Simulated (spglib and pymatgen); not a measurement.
Space group Amm2 (No. 38); a = 3.1581 Å, b = 3.3762 Å, c = 9.0019 Å, α = 90.00°, β = 90.00°, γ = 90.00°

```json
[
 {"atom": "Hf", "site": "2b", "symmetry": "mm2", "x": "0.5000", "y": "0.5000", "z": "0.3535"},
 {"atom": "Ta", "site": "2a", "symmetry": "mm2", "x": "0.0000", "y": "0.0000", "z": "0.1419"},
 {"atom": "B", "site": "2b", "symmetry": "mm2", "x": "0.5000", "y": "0.5000", "z": "0.0600"},
 {"atom": "B", "site": "2a", "symmetry": "mm2", "x": "0.0000", "y": "0.0000", "z": "0.4493"}
]
```

Problem. Decompose the zone-centre vibrations into irreducible representations and say which are IR or Raman active.

Solution. Point group mm2, 4 atoms in the primitive cell, 12 modes. Γ = 4A1 + 4B1 + 4B2. Acoustic: A1 + B1 + B2. IR active: 3A1 + 3B1 + 3B2. Raman active: 3A1 + 3B1 + 3B2. Silent: none. (Labels as in phonopy's character tables, standard setting.)

Structure: Materials Project mp-1224291, relaxed with DFT. Analysis: spglib and pymatgen, 0.01 Å.
